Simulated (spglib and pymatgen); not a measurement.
A powder of Nb3SnS6 is hexagonal.

Simulated powder pattern, Cu Kα, λ = 1.54184 Å (kinematic, ideal powder, no thermal factors, no anomalous dispersion; the 18 strongest lines at most, above 1 %, up to 2θ = 90°):

```json
[
 {"2θ (°)": "12.25", "I/Imax (%)": "59"},
 {"2θ (°)": "18.56", "I/Imax (%)": "30"},
 {"2θ (°)": "21.42", "I/Imax (%)": "7.3"},
 {"2θ (°)": "24.64", "I/Imax (%)": "11"},
 {"2θ (°)": "25.51", "I/Imax (%)": "15"},
 {"2θ (°)": "30.56", "I/Imax (%)": "39"},
 {"2θ (°)": "31.20", "I/Imax (%)": "15"},
 {"2θ (°)": "33.04", "I/Imax (%)": "15"},
 {"2θ (°)": "39.64", "I/Imax (%)": "100"},
 {"2θ (°)": "44.04", "I/Imax (%)": "7.8"},
 {"2θ (°)": "48.99", "I/Imax (%)": "11"},
 {"2θ (°)": "50.52", "I/Imax (%)": "9.3"},
 {"2θ (°)": "54.32", "I/Imax (%)": "28"},
 {"2θ (°)": "60.20", "I/Imax (%)": "14"},
 {"2θ (°)": "60.52", "I/Imax (%)": "6.4"},
 {"2θ (°)": "69.31", "I/Imax (%)": "18"},
 {"2θ (°)": "77.35", "I/Imax (%)": "15"},
 {"2θ (°)": "87.61", "I/Imax (%)": "7.8"}
]
```

Question: What lattice and cell parameters give these lines?

Answer: Centring P, a = b = 5.850 Å, c = 14.453 Å, α = β = 90.00°, γ = 120.00°. Lines: 12.25° (0002), 18.56° (1 0 -1 1), 21.42° (1 0 -1 2), 24.64° (0004), 25.51° (1 0 -1 3), 30.56° (1 1 -2 0), 31.20° (1 1 -2 1), 33.04° (1 1 -2 2), 39.64° (1 1 -2 4), 44.04° (1 1 -2 5), 48.99° (1 1 -2 6), 50.52° (0008), 54.32° (3 0 -3 0), 60.20° (1 1 -2 8), 60.52° (3 0 -3 4), 69.31° (2 2 -4 4), 77.35° (3 0 -3 8), 87.61° (1 1 -2 12). The structure behind the pattern has space group P6₃22 (No. 182); the lines alone need not fix it.

Coordinates from mp-557640 of the Materials Project (computed, not measured). (spglib and pymatgen; tolerance 0.01 Å.)
